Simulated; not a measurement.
**Stack of 2H-MoSSe under 2H-WSTe, upper layer turned by 180° in a perpendicular field**

Wanted: the out-of-plane response of the stack of 2H-MoSSe under 2H-WSTe, upper layer turned by 180°. A positive field points along +c.

Program: an electronic-structure code. Level of theory: plane-wave DFT, PBE-D3(BJ), built-in PAW. Results are calculated unless marked as measured.

Report form: the programs' logs are mostly left out.

## 1. Set-up

The cell holds 6 atoms: 1 Se, 1 Mo, 2 S, 1 Te and 1 W. Its edges and angles: a = 3.308 Å, b = 3.307 Å, c = 51.557 Å, α = 90.0°, β = 90.0°, γ = 120.0°. Regions: layer 1: 2H-MoSSe, 3 atoms (1 Se, 1 Mo and 1 S); layer 2: 2H-WSTe, 3 atoms (1 Te, 1 W and 1 S). Vacuum lies along c.

## 2. Relaxing the slab

The starting cell is a guess, so the in-plane lattice and the atoms are relaxed first, with the slab cut off from its images along the normal.

input.yaml

```yaml
crystal:
  lattice:
    - [3.3075, 0.0, 0.0]
    - [-1.65375, 2.864379023, 0.0]
    - [0.0, 0.0, 51.5567215689]
  atoms:
    - { symbol: Se, position: [0.3333333333, 0.6666666667, 0.4005297345] }
    - { symbol: Mo, position: [0.0, 0.0, 0.4356061593] }
    - { symbol: S, position: [0.3333333333, 0.6666666667, 0.4663421305] }
    - { symbol: Te, position: [0.0, 0.0, 0.5274398866] }
    - { symbol: W, position: [0.3333333333, 0.6666666667, 0.5680966365] }
    - { symbol: S, position: [0.0, 0.0, 0.5994702655] }
  periodic: [true, true, false]
kpoints:
  mp_grid: { grid: [12, 12, 1] }
hamiltonian:
  xc: pbe
  dispersion: d3bj
scf:
  occupations: { method: fermi_dirac, width: 0.05 }
  convergence: { dr2_threshold: 1.0e-09 }
relax:
  f_tol: 0.004
  max_steps: 90
  cell: {}
output:
  write_potential: true
  write_density: true
  volumetric_format: npy
```

On the command line:

```console
dft run input.yaml --threads 2 --pin off --max-ram 4096MiB --backend cpu --events-out ev --progress --plain --runs-dir out
```

Elapsed: 7.5 min, on 2 threads of Intel Xeon at 2.50GHz (Skylake/Cascade Lake), shared host; peak memory 0.96 GiB.

Relaxation path:

```tsv
step	energy less that of the first step (eV)	largest force component (eV/Å)	volume (Å³)
1	0.0000	1.8979	488.44
2	-0.3822	1.5011	481.08
3	-0.4989	0.2037	477.09
4	-0.4892	0.1231	477.45
5	-0.5049	0.0488	477.98
6	-0.5053	0.0067	477.50
7	-0.5053	0.0007	477.56
8*	-0.5049	0.0008	477.56
```

Relaxation steps marked * repeat the geometry before them on a plane-wave basis chosen anew for their cell, so energy and pressure can jump there. Relaxation step 4 was tried and not accepted.

The run keeps the 6 symmetry operations that it works with, so distortions that break them were not tested.

```tsv
cell as run	before	after	change
a (Å)	3.308	3.270	-1.1 %
b (Å)	3.307	3.270	-1.1 %
```

The atoms that moved most (Å, along periodic axes as changes of fractional coordinates times the final cell, across vacuum about the mean position):

```tsv
atom	dx	dy	dz	length
S6	0.000	0.000	-0.290	0.290
Se1	0.000	0.000	0.270	0.270
W5	0.000	0.000	-0.181	0.181
Mo2	0.000	0.000	0.151	0.151
S3	0.000	0.000	0.081	0.081
Te4	0.000	0.000	-0.031	0.031
```

The relaxed structure:

```cif
data_structure
_symmetry_space_group_name_H-M 'P 1'
_symmetry_Int_Tables_number 1
_cell_length_a 3.2704
_cell_length_b 3.2704
_cell_length_c 51.5567
_cell_angle_alpha 90.000
_cell_angle_beta 90.000
_cell_angle_gamma 120.000
_cell_volume 477.56
loop_
_atom_site_label
_atom_site_type_symbol
_atom_site_fract_x
_atom_site_fract_y
_atom_site_fract_z
_atom_site_occupancy
Se1 Se 0.33333 0.66667 0.40577 1
Mo2 Mo 0.00000 0.00000 0.43853 1
S3 S 0.33333 0.66667 0.46791 1
Te4 Te 0.00000 0.00000 0.52684 1
W5 W 0.33333 0.66667 0.56459 1
S6 S 0.00000 0.00000 0.59385 1
```

This step gave:

| Quantity | Value |
| --- | --- |
| energy at zero smearing | -29599.7865 eV |

The lattice constant a goes from 3.308 to 3.270 Å.

## 3. Atoms held, field 0, start network

A sawtooth potential applies the field, turning back in the middle of the vacuum. With the dipole correction the typed value is the field outside the slab. The induced dipole is small, so the SCF threshold is tight.

The cell differs from the one that the last finished run ended in (c 51.557 → 27.697 Å).

input.yaml

```yaml
crystal:
  lattice:
    - [3.2704271816, 0.0, 0.0]
    - [-1.6352135908, 2.8322730205, 0.0]
    - [0.0, 0.0, 27.6968234285]
  atoms:
    - { symbol: Se, position: [0.3333333333, 0.6666666667, 0.3249470115] }
    - { symbol: Mo, position: [0.0, 0.0, 0.3859272124] }
    - { symbol: S, position: [0.3333333333, 0.6666666667, 0.4406228359] }
    - { symbol: Te, position: [0.0, 0.0, 0.5503191024] }
    - { symbol: W, position: [0.3333333333, 0.6666666667, 0.6205918393] }
    - { symbol: S, position: [0.0, 0.0, 0.6750529885] }
kpoints:
  mp_grid: { grid: [18, 18, 1] }
  band_path:
    path: [[0, 0, 0], [0.5, 0, 0], [0.33333333, 0.33333333, 0], [0, 0, 0]]
    npoints: 16
hamiltonian:
  xc: pbe
  dispersion: d3bj
scf:
  occupations: { method: fermi_dirac, width: 0.02585 }
  convergence: { dr2_threshold: 1.0e-10 }
efield:
  axis: 3
  dipole_correction: true
  ramp_position: 0.97
  ramp_width: 0.06
  amplitude: 0
output:
  dos: { projected: true, e_range: [-6, 5] }
  write_potential: true
  write_density: true
  volumetric_format: npy
  elf: true
```

The job ended after 71 s (2 threads; peak memory 0.84 GiB).

This step gave:

```yaml
energy_at_zero_smearing: -29599.7891 eV
dipole_along_the_normal: -0.09386 e·Å
gap_along_the_path: 0.1602 eV
smallest_direct_gap_along_the_path: 0.3498 eV
step_between_the_vacuum_levels: 1.834 eV
ionisation_energy_upper_face: 5.834 eV
electron_affinity_upper_face: 5.674 eV
ionisation_energy_lower_face: 4.001 eV
gap_the_smaller_of_path_and_mesh: 0.1602 eV
```

Running mean over a fixed 2.7 Å (it still follows the layers) of the planar mean; the ramp of the sawtooth is left out. The electron's electrostatic potential energy less the Fermi level by z:

```tsv
z (Å)	electron's electrostatic potential energy less the Fermi level (eV)
4	3.91
5	3.90
6	3.85
7	2.86
8	-0.628
9	-5.16
10	-10.6
11	-11.3
12	-7.82
13	-2.30
14	-0.447
15	-2.32
16	-6.95
17	-9.58
18	-9.52
19	-2.86
20	2.15
21	5.43
22	5.73
23	5.74
24	5.74
```

The density of states has structure finer than the step of the table below, so its rows give means over 0.2 eV, whole bins alone (the curve runs from -6 to 2.05 eV). Peaks (eV: height): -5.15: 10.7, -4.07: 11.2, -3.13: 9.44, -2.28: 9.86, -0.49: 9.03, 0.59: 10.6, 0.86: 9.76.

Density of states against energy, zero at the Fermi level of the run, which the smearing sets inside the gap; means over each step:

```tsv
energy (eV)	density of states (states/eV a cell)
-5.8	2.80
-5.6	3.61
-5.4	6.73
-5.2	5.43
-5.0	3.44
-4.8	3.18
-4.6	5.11
-4.4	4.96
-4.2	4.75
-4.0	7.00
-3.8	3.93
-3.6	3.56
-3.4	4.11
-3.2	7.68
-3.0	6.16
-2.8	5.31
-2.6	4.27
-2.4	3.49
-2.2	5.52
-2.0	5.18
-1.8	5.09
-1.6	3.03
-1.4	1.86
-1.2	2.22
-1.0	1.89
-0.8	1.17
-0.6	2.60
-0.4	6.06
-0.2	1.06
0.0	0.127
0.2	0.493
0.4	2.64
0.6	4.76
0.8	4.08
1.0	3.76
1.2	5.18
1.4	4.41
1.6	2.80
1.8	3.71
```

Projected DOS per atom over height of the atomic layer and energy from the Fermi level. Layers: Se Mo S Te W S from below.

Ten even steps from '_' (0.00 states/eV) to '@' (2.63 states/eV), each cell a mean:
```
..--..::++__
::==..__::__
::%%--__..__
::@@..______
::@@..______
____________
______::##::
______::==..
______..--__
__..__..::..
__++..--::::
..++::++::--
--::..::::::
++==--..----
++----::--==
::....::::--
..------==++
--====....::
------......
------..::::
----==::----
......::....
```
Columns: height of the atomic layer (Å) from 9 to 18.7 (not evenly spaced); rows upwards: energy from the Fermi level (eV) from -5.96 to 2.05.

The electronic bands at the labelled points (eV, zero at the Fermi level of the run, which the smearing sets inside the gap):

```tsv
point	band 33	band 34	band 35	band 36	band 37	band 38	band 39	band 40
Γ	-0.92	-0.66	-0.66	-0.09	1.31	1.31	1.68	1.68
halfway	-2.15	-1.82	-0.86	-0.78	0.60	0.87	1.34	1.90
M	-2.27	-2.05	-0.97	-0.44	0.60	1.02	2.06	2.45
halfway	-2.60	-2.23	-1.68	-0.36	0.48	1.28	1.74	2.13
K	-3.27	-2.25	-1.44	-0.28	0.07	1.38	1.63	1.86
halfway	-2.08	-1.80	-1.68	-0.41	0.36	0.84	1.08	1.68
Γ	-0.92	-0.66	-0.66	-0.09	1.31	1.31	1.68	1.68
```

Electrostatic potential energy in the ca plane at fractional y = 0.667, with atoms of Se and S and W within 0.2 Å of it. With pseudopotentials it is smooth inside the atoms' cores, unlike the true potential.

Ten even steps from '0' (-39 eV) to '9' (9 eV), each cell a mean:
```
99999999988875568899999986557888888778999999
99999999998875568899999986557888888778999999
99999998777877778878999987678876678889999999
99999996544688886324799998888620137899999999
99999985566478873011589999988400005899999999
99999985676478873121589999987400004899999999
99999986454588885213799998888610026899999999
99999998766787778778999987778865578889999999
```
Columns run along c (16.0 Å, from fractional 0.21 to 0.78 of the cell; values clipped at the 3rd and 97th percentile), rows up along a (3.3 Å). Atoms in or near the plane, at fractional coordinates: Se at (0.32, 0.33), S at (0.44, 0.33), W at (0.62, 0.33).

Valence density in the ca plane at fractional y = 0.667, with atoms of Se and S and W within 0.2 Å of it. It is the smooth field of the valence electrons, not physical close to the nuclei.

Ten steps, logarithmic in the rise over the least value, from '0' (0 e/Å³) to '9' (26 e/Å³), each cell a mean:
```
00000000011112221110000012222111112221000000
00000000011112221110000012222111112221000000
00000001122111212221100011221122222211000000
00000012454221122333210001111245532110000000
00000013798421123323210000111356653100000000
00000013798421123323310000111366653100000000
00000012465321123333210001111245542110000000
00000001222211112221100011221123222111000000
```
Columns run along c (16.0 Å, from fractional 0.21 to 0.78 of the cell), rows up along a (3.3 Å). Atoms in or near the plane, at fractional coordinates: Se at (0.32, 0.33), S at (0.44, 0.33), W at (0.62, 0.33).

ELF in the ca plane at fractional y = 0.667, with atoms of Se and S and W within 0.2 Å of it. It is the smooth field of the valence electrons, not physical close to the nuclei.

Ten even steps from '0' (0.00) to '9' (0.91), each cell a mean:
```
00000000000011233212321232101466555543335788
00000000000001223212321222101476555543346788
00000000001356777632224677520256556532224676
00000000024789877763247888972023454336653343
00000000136899734763257526994001233266365221
00000000136899733663257415994001122265265221
00000000025799877763248878982013344346763343
00000000001467777642225788731245555423323666
```
Columns run along c (16.0 Å, from fractional 0.12 to 0.70 of the cell), rows up along a (3.3 Å). Atoms in or near the plane, at fractional coordinates: Se at (0.32, 0.33), S at (0.44, 0.33), W at (0.62, 0.33).

The gap is 0.16 eV, with the valence edge 5.83 eV and the conduction edge 5.67 eV under the upper vacuum level. Spin-orbit coupling, left out in this run, matters for the bands of elements this heavy.

## 4. Single point, field 0.1 V/Å

input.yaml, as its differences from that of step 3:

```diff
@@ -26,7 +26,6 @@
   dipole_correction: true
-  ramp_position: 0.97
-  ramp_width: 0.06
-  amplitude: 0
+  ramp_position: 0.9549
+  ramp_width: 0.0848
+  amplitude: 0.1
 output:
-  dos: { projected: true, e_range: [-6, 5] }
   write_potential: true
@@ -34,2 +33 @@
   volumetric_format: npy
-  elf: true
```

Elapsed: 94 s, on 2 threads; peak memory 0.83 GiB.

The dipole is -0.0354 e·Å, 0.0585 e·Å from its value without field, and the gap 0.110 eV.

## 5. Atoms held, field -0.1 V/Å

input.yaml, as its differences from that of step 4:

```diff
@@ -28,3 +28,3 @@
   ramp_width: 0.0848
-  amplitude: 0.1
+  amplitude: -0.1
 output:
```

Run time: 95 s. Hardware: 2 threads; peak memory 0.83 GiB.

The dipole is -0.152 e·Å, -0.0579 e·Å from its value without field, and the gap 0.221 eV.

## 6. Response, atoms held

This step: plane-wave DFT, PBE-D3(BJ), built-in PAW; response to a field along the normal, atoms held.

The dipoles give the slope, and the difference of two potentials shows where the field is screened.

This step gave:

- equivalent conductor thickness p/(ε₀AE): 11.36 Å
- distance between the outer atoms: 9.697 Å

Dipole of the cell against applied field:

```tsv
applied field (V/Å)	dipole of the cell (e·Å)
-0.1000	-0.152
0.0000	-0.0939
0.1000	-0.0354
```

Local field over the applied field, running mean. From the potentials at -0.1 and 0.1 V/Å; running mean over 2.8 Å. Table of local field over applied field by z:

z (Å), local field over applied field and a bar:
```
      4.5      0.998 ##############################
      5.0      0.994 ##############################
      5.5      0.982 #############################
      6.0      0.952 #############################
      6.5      0.884 ##########################
      7.0      0.764 #######################
      7.5      0.613 ##################
      8.0      0.450 #############
      8.5      0.290 ########
      9.0      0.162 ####
      9.5      0.081 ##
     10.0      0.043 #
     10.5      0.028 
     11.0      0.032 
     11.5      0.049 #
     12.0      0.073 #
     12.5      0.106 ###
     13.0      0.129 ###
     13.5      0.137 ###
     14.0      0.129 ###
     14.5      0.104 ##
     15.0      0.066 #
     15.5      0.038 
     16.0      0.028 
     16.5      0.024 
     17.0      0.026 
     17.5      0.043 #
     18.0      0.075 ##
     18.5      0.148 ####
     19.0      0.271 ########
     19.5      0.428 ############
     20.0      0.591 #################
     20.5      0.745 ######################
     21.0      0.872 ##########################
     21.5      0.948 ############################
     22.0      0.980 #############################
     22.5      0.993 ##############################
     23.0      0.998 ##############################
     23.5      0.999 ##############################
```

Electrons, planar mean, per unit field. Induced electron density against z:

```tsv
z (Å)	induced electron density (e/Å³ per V/Å)
5	2.3e-5
6	1.9e-4
7	0.00128
8	0.00349
9	8.3e-4
10	-6.3e-4
11	1.4e-4
12	-4.8e-4
13	-0.00111
14	0.00109
15	4.7e-4
16	-8.3e-5
17	-6.7e-5
18	-7.4e-5
19	-0.00112
20	-0.00296
21	-5.6e-4
22	-7.3e-5
23	-8.2e-6
```

The smaller of the gaps on the path and on the k-mesh, counted as 0 under 0.03 eV. The gap by applied field:

```tsv
applied field (V/Å)	gap (eV)
-0.1000	0.221
0.0000	0.160
0.1000	0.110
```

By hand: between -0.1 and 0.1 V/Å the dipole changes by 0.1163 e·Å, a slope of 0.5816 e·Å²/V. A perfect conductor of thickness t has p = ε₀AEt, so t = 180.95 × 0.5816 / 9.263 = 11.36 Å (e/ε₀ = 180.95 V·Å, A in Å²).

The induced dipole is that of a conductor 11.36 Å thick.

## 7. Outcome

```json
{
  "gap without field": "0.160 eV",
  "ionisation energy, upper face": "5.83 eV",
  "electron affinity, upper face": "5.67 eV",
  "step between the vacuum levels": "1.83 eV",
  "equivalent conductor thickness, atoms held": "11.4 Å"
}
```

**Reading.** The induced dipole equals that of a perfect conductor 11.36 Å thick, while the outer atoms lie 9.70 Å apart; an out-of-plane ε follows only once a thickness t is chosen, by 1 − 1/ε = 11.36 Å / t. The two faces differ: the vacuum level above lies 1.83 eV higher than the one below. The gap goes from 0.16 eV to 0.22 eV at -0.1 V/Å. With the field reversed the gap is 0.11 eV at 0.1 V/Å. Semilocal functionals give gaps that are too small, and excitons are not included. Spin-orbit coupling is left out, which matters for the bands of elements this heavy.

[Logs are printed without paths, hosts, clocks, repeated set-up lines and the standing remarks that a program may print on its own settings, such as how far it seeks lower states.]

[Hosts, paths, dates, database ids (printed as entryN), source tags and the programs' standing remarks are cut or masked in the printed files.]

[Maps of the electrostatic potential energy from the program leave out the sawtooth potential of an applied field or a dipole correction, so their vacuum need not be flat; planar profiles and work functions include it.]

[The density of states shown here was stored with 400 of the rows of the run's finer table, so its peaks can read low, often by over a quarter, or be missed, and its means over a window can be off by a tenth or more.]
